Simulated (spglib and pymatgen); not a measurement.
Sr3Ga4O9: a form to analyse

Space group P-1 (No. 2); a = 6.7648 Å, b = 8.0490 Å, c = 9.7389 Å, α = 85.14°, β = 72.61°, γ = 74.33°

```json
[
 {"atom": "Sr", "site": "2i", "symmetry": "1", "x": "0.1860", "y": "0.5681", "z": "0.6769"},
 {"atom": "Sr", "site": "2i", "symmetry": "1", "x": "0.3124", "y": "0.2154", "z": "0.9606"},
 {"atom": "Sr", "site": "2i", "symmetry": "1", "x": "0.0588", "y": "0.0517", "z": "0.6883"},
 {"atom": "Ga", "site": "2i", "symmetry": "1", "x": "0.7489", "y": "0.2500", "z": "0.0568"},
 {"atom": "Ga", "site": "2i", "symmetry": "1", "x": "0.3348", "y": "0.5521", "z": "0.2333"},
 {"atom": "Ga", "site": "2i", "symmetry": "1", "x": "0.3901", "y": "0.1707", "z": "0.3001"},
 {"atom": "Ga", "site": "2i", "symmetry": "1", "x": "0.5608", "y": "0.1947", "z": "0.5807"},
 {"atom": "O", "site": "2i", "symmetry": "1", "x": "0.5892", "y": "0.1995", "z": "0.3852"},
 {"atom": "O", "site": "2i", "symmetry": "1", "x": "0.2156", "y": "0.7416", "z": "0.1384"},
 {"atom": "O", "site": "2i", "symmetry": "1", "x": "0.5630", "y": "0.1023", "z": "0.1146"},
 {"atom": "O", "site": "2i", "symmetry": "1", "x": "0.3017", "y": "0.6357", "z": "0.4125"},
 {"atom": "O", "site": "2i", "symmetry": "1", "x": "0.2421", "y": "0.0155", "z": "0.3989"},
 {"atom": "O", "site": "2i", "symmetry": "1", "x": "0.2914", "y": "0.2420", "z": "0.7027"},
 {"atom": "O", "site": "2i", "symmetry": "1", "x": "0.9803", "y": "0.1834", "z": "0.1249"},
 {"atom": "O", "site": "2i", "symmetry": "1", "x": "0.6226", "y": "0.4781", "z": "0.1287"},
 {"atom": "O", "site": "2i", "symmetry": "1", "x": "0.2053", "y": "0.3737", "z": "0.2628"}
]
```

Primitive lattice vectors (Å):
```
6.7648  0.0000  0.0000
2.1736  7.7500  0.0000
2.9101  0.0399  9.2939
```

Question: Compute the reciprocal basis b1, b2, b3 (a_i·b_j = 2π δ_ij).

Answer: rows in 1/Å:
```
 0.9288  -0.2605  -0.2897
 0.0000   0.8107  -0.0035
 0.0000   0.0000   0.6761
```

Zone volume 0.5091 Å⁻³.

Question: How many irreducible k-points remain of a Γ-centred 6×5×4 mesh, with time reversal?

Answer: 62 of 120.

Structure: Materials Project mp-30158, relaxed with DFT. (spglib and pymatgen; tolerance 0.01 Å.)
